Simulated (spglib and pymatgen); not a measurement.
Space group Fm-3m (No. 225); a = 8.6645 Å, b = 8.6645 Å, c = 8.6645 Å, α = 90.00°, β = 90.00°, γ = 90.00°

```
atom  site  symmetry       x       y       z
----  ----  --------  ------  ------  ------
Cs      8c      -43m  0.2500  0.2500  0.2500
Na      4b      m-3m  0.5000  0.5000  0.5000
Fe      4a      m-3m  0.0000  0.0000  0.0000
F      24e      4m.m  0.0000  0.0000  0.2257
```

Problem. With the formal charges Cs +1, Na +1, Fe +3, F -1, give the electrostatic site potentials and the Ewald energy per formula unit.

Solution. Ewald energy -94.50 eV per Cs2NaFeF6 (-9118 kJ/mol). Potentials: Cs (8c) -8.90 V, Na (4b) -12.13 V, Fe (4a) -29.83 V, F (24e) 11.60 V (zero of potential: the cell average). This is the point-charge term alone, without repulsion, polarisation or covalency.

The structure is the DFT-relaxed one (GGA, GGA+U or r2SCAN) of Materials Project entry mp-556320. Analysis: spglib and pymatgen, 0.01 Å.
